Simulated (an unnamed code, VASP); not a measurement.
# Cross-check of ZrTeSe between VASP and the unnamed code, part 2 of 2

One calculation is typed for both programs; each brings its own data sets. How far apart do they land? Of the first pair: The structure shown is the start of the unnamed-code relaxation below; VASP solves that cell, so the two are compared at the walk's first step.

VASP 6.6.1 and the unnamed code.

So far: The starting structure; the unnamed code: relaxation, PBE; VASP: single point, PBE, start cell, pair 1.

### 3. VASP: single point, PBE, start cell, pair 1 (continued)

Level of this step: PBE; plane waves and PAW (Te, Zr_sv, Se) (VASP).

Numbers of over 12 decimals in the logs are rounded to 6 here.

OUTCAR, selected parts (step 3):

```text
ion  position               nearest neighbor table
   1  0.333  0.333  0.371-   2 2.89   2 2.89   2 2.89
   2  0.000  0.000  0.311-   3 2.67   3 2.67   3 2.67   1 2.89   1 2.89   1 2.89
   3  0.667  0.667  0.264-   2 2.67   2 2.67   2 2.67

  LATTYP: Found a hexagonal cell.
 ALAT       =     3.8840128135
 C/A-ratio  =     7.8120401391

 Subroutine GETGRP returns: Found  6 space group operations
 (whereof  6 operations were pure point group operations)

The static configuration has the point symmetry C_3v.

 Found     10 irreducible k-points:

   k-points           NKPTS =     10   k-points in BZ     NKDIM =     10   number of bands    NBANDS=     18

   dimension x,y,z NGX =    28 NGY =   28 NGZ =  200
   dimension x,y,z NGXF=    56 NGYF=   56 NGZF=  400

   ENCUT  =  400.0 eV  29.40 Ry    5.42 a.u.   6.33  6.33 49.48*2*pi/ulx,y,z

   NELECT =      24.0000    total number of electrons

 k-points in reciprocal lattice and weights: Automatic mesh
   0.00000000  0.00000000  0.00000000       0.016
   0.12500000 -0.00000000  0.00000000       0.094
   0.25000000 -0.00000000  0.00000000       0.094
   0.37500000  0.00000000  0.00000000       0.094
   0.50000000 -0.00000000  0.00000000       0.047
   0.25000000  0.12500000  0.00000000       0.094
   0.37500000  0.12500000  0.00000000       0.188
   0.50000000  0.12500000  0.00000000       0.188
   0.50000000  0.25000000  0.00000000       0.094
  -0.37500000  0.25000000  0.00000000       0.094

 dipolmoment           0.000000      0.000000     -0.001496 electrons x Angstroem

 average (electrostatic) potential at core
       1 -96.5899       2 -87.3765       3 -60.8624

 E-fermi :  -2.6248

 k-point     1 :       0.0000    0.0000    0.0000
  band No.  band energies     occupation
    ...
      6     -13.8930      2.00000
      7      -7.0530      2.00000
      8      -5.6092      2.00000
      9      -5.6092      2.00000
     10      -4.2147      2.00000
     11      -2.5358      0.28863
     12      -2.5358      0.28862
     13      -2.0613      0.00003
     14      -2.0613      0.00003
     15      -1.4397      0.00000
    ...

 k-point     2 :       0.1250   -0.0000    0.0000
  band No.  band energies     occupation
    ...
      8      -5.9807      2.00000
      9      -5.5539      2.00000
     10      -3.9892      2.00000
     11      -3.6924      2.00000
     12      -3.1423      1.99994
     13      -1.9701      0.00000
     14      -1.4234      0.00000
     15      -1.0694      0.00000
     16       0.5943      0.00000
     17       1.2648      0.00000
    ...

 k-point     3 :       0.2500   -0.0000    0.0000
  band No.  band energies     occupation
    ...
      8      -6.2913      2.00000
      9      -5.4761      2.00000
     10      -5.3556      2.00000
     11      -3.8096      2.00000
     12      -3.6509      2.00000
     13      -2.2744      0.00180
     14      -0.9037      0.00000
     15      -0.7526      0.00000
     16       0.4906      0.00000
     17       1.2059      0.00000
    ...

  Total        0.8575310      0.8575311      1.6564082     -0.0000001      0.0000000     -0.0000000
  in kB        3.4659582      3.4659583      6.6948501     -0.0000005      0.0000000     -0.0000000
  external PRESSURE =       4.5422555 kB  Pullay stress =       0.0000000 kB

  energy-cutoff  :      400.00
  volume of cell :      396.40
      direct lattice vectors                 reciprocal lattice vectors
     3.884013000  0.000000000  0.000000000     0.257465668 -0.148647831  0.000000000
     1.942006000  3.363654000  0.000000000     0.000000000  0.297295739  0.000000000
     0.000000000  0.000000000 30.342064000     0.000000000  0.000000000  0.032957547

 POSITION                                       TOTAL-FORCE (eV/Angst)
 -----------------------------------------------------------------------------------
      1.94201      1.12122     11.27103         0.000000      0.000000      0.645143
      0.00000      0.00000      9.45036         0.000000      0.000000     -0.284564
      3.88401      2.24244      8.00000        -0.000000     -0.000000     -0.360579
 -----------------------------------------------------------------------------------
    total drift:                               -0.000024     -0.000000      0.000212

  FREE ENERGIE OF THE ION-ELECTRON SYSTEM (eV)
  ---------------------------------------------------
  free  energy   TOTEN  =       -18.4989156197 eV

  energy  without entropy=      -18.4912932924  energy(sigma->0) =      -18.49510446

 vacuum level on the upper side and lower side of the slab         2.240         2.261

 total charge
# of ion       s       p       d       tot
------------------------------------------
    1        1.377   2.046   0.031   3.453
    2        2.167   5.999   1.509   9.676
    3        1.459   2.417   0.027   3.903
--------------------------------------------------
tot          5.003  10.462   1.567  17.032

[... 3 further parts left out ...]
```

### 4. Comparison

Known differences besides the potentials themselves: the unnamed code cuts the interaction across the vacuum, VASP repeats the sheet with a dipole correction (LDIPOL); the data sets hold 44 valence electrons in the unnamed code (on its default PAW (the set named soft_2) files) and 24 in VASP; the cutoff is 420 eV in the unnamed code and 400 eV in VASP. Total energies have different zeros and are not compared.

Forces (eV/Å; atoms numbered as in POSCAR):

```
atom       unnamed x, y, z          VASP x, y, z
 Te1   0.000, 0.000, 0.628   0.000, 0.000, 0.645
 Zr2  0.000, 0.000, -0.286  0.000, 0.000, -0.285
 Se3  0.000, 0.000, -0.343  0.000, 0.000, -0.361
```

The forces differ by 8.1 meV/Å r.m.s., which is 3.1 % of the r.m.s. force of 0.264 eV/Å (both taken over all components). Where the cell holds vacuum, a pressure given here is an average over it and none of the material.

### 5. The unnamed code: relaxation, PBE

This run makes the geometry at which the two programs are then compared.

The structure compared here is the end of the unnamed-code relaxation.

This is the run of step 2 again, met here at its other cell.

### 6. VASP: single point, PBE, relaxed cell, pair 2

The same cell, functional, mesh and smearing now go to VASP, with its own data sets.

Input file INCAR:

```
SYSTEM = ZrTeSe
PREC = Accurate
ENCUT = 400
EDIFF = 1E-06
NELM = 120
ISMEAR = -1
SIGMA = 0.05
LREAL = .FALSE.
ALGO = Normal
GGA = PE
NBANDS = 18
LASPH = .TRUE.
LORBIT = 11
LWAVE = .FALSE.
LCHARG = .FALSE.
ISIF = 2
LDIPOL = .TRUE.
IDIPOL = 3
DIPOL = 0.5 0.5 0.315
LVHAR = .TRUE.
GGA_COMPAT = .FALSE.
NELMDL = -8
```

Input file POSCAR:

```
ZrTeSe
1.0
    3.8819813903     -0.0000000029      0.0000000000
    1.9409906976      3.3618944995      0.0000000000
    0.0000000000      0.0000000000     30.3420635526
Te Zr Se
1 1 1
Direct
    0.3333333333      0.3333333333      0.3734363145
    0.0000000000      0.0000000000      0.3110519421
    0.6666666667      0.6666666667      0.2620983035
```

Input file KPOINTS:

```
Automatic mesh
0
Gamma
8 8 1
0 0 0
```

PAW data sets: Te, Zr_sv and Se (PBE family, release 64).

The run is started by

```
$ mpirun -np 1 vasp_std
```

The program printed:

```text
[... set-up lines as in an earlier step ...]
 entering main loop
       N       E                     dE             d eps       ncg     rms          rms(c)
DAV:   1     0.135531338019E+03    0.13553E+03   -0.87169E+03   488   0.768E+02
DAV:   2    -0.258964047753E+01   -0.13812E+03   -0.13583E+03   482   0.184E+02
DAV:   3    -0.191207436361E+02   -0.16531E+02   -0.16471E+02   664   0.571E+01
DAV:   4    -0.199003790514E+02   -0.77964E+00   -0.77841E+00   544   0.101E+01
[...]
DAV:  25    -0.185285479210E+02   -0.15765E-05   -0.17500E-08   346   0.398E-04    0.119E-04
DAV:  26    -0.185285494192E+02   -0.14982E-05   -0.31441E-08   322   0.418E-04    0.126E-04
DAV:  27    -0.185285496323E+02   -0.21313E-06   -0.13202E-09   284   0.159E-04
   1 F= -.18528550E+02 E0= -.18525076E+02  d E =-.694754E-02
```

Hardware: 1 MPI rank of Intel Xeon Platinum 8259CL at 2.50GHz (Skylake/Cascade Lake), shared host.

From OUTCAR (step 6):

```text
  Total       -0.0201901     -0.0201901      0.0067809      0.0000000      0.0000000     -0.0000000
  in kB       -0.0816894     -0.0816894      0.0274357      0.0000000      0.0000000     -0.0000000
  external PRESSURE =      -0.0453144 kB  Pullay stress =       0.0000000 kB

 POSITION                                       TOTAL-FORCE (eV/Angst)
 -----------------------------------------------------------------------------------
      1.94099      1.12063     11.33083         0.000000     -0.000000      0.015393
      0.00000      0.00000      9.43796         0.000000     -0.000000     -0.003125
      3.88198      2.24126      7.95260        -0.000000      0.000000     -0.012268
 -----------------------------------------------------------------------------------
    total drift:                               -0.000000     -0.000000     -0.000166

  FREE ENERGIE OF THE ION-ELECTRON SYSTEM (eV)
  ---------------------------------------------------
  free  energy   TOTEN  =       -18.5285496323 eV

  energy  without entropy=      -18.5216020931  energy(sigma->0) =      -18.52507586

[... 1 part as in an earlier step ...]

[... 2 further parts left out ...]
[key lines of the parts left out:]
E-fermi :  -2.6476
```

### 7. Differences

What differs besides the data sets and the points named for the pairs above, as far as they apply: the data sets hold 44 valence electrons in the unnamed code (on its default PAW (the set named soft_2) files) and 24 in VASP. Total energies have different zeros and are not compared.

The largest component of a force difference here is 17 meV/Å. Where the cell holds vacuum, a pressure given here is an average over it and none of the material.

### 8. Outcome

| Item | Value |
| --- | --- |
| r.m.s. force difference (single point, PBE, start cell, pair 1) | 3.1 % of the r.m.s. force |
| r.m.s. force difference (single point, PBE, relaxed cell, pair 2) | 7.6 meV/Å |

In words: The r.m.s. force difference is 3.1 % of the r.m.s. force (single point, PBE, start cell, pair 1), at about the 3 % picked in this series as the mark of a large difference. The data sets hold unlike numbers of valence electrons (44 in the unnamed code and 24 in VASP), so part of the differences may come from the potentials. How closely two codes agree says nothing of how well the functional describes the real material.

[Lines on the potential files, build, host, timing and source positions are cut from VASP's logs without a mark.]

[Logs are printed without paths, hosts, clocks, repeated set-up lines and the standing remarks that a program may print on its own settings, such as how far it seeks lower states.]

[Hosts, paths, dates, database ids (printed as entryN), source tags and the programs' standing remarks are cut or masked in the printed files.]

[VASP runs that did not converge can be left out without a line of their own.]
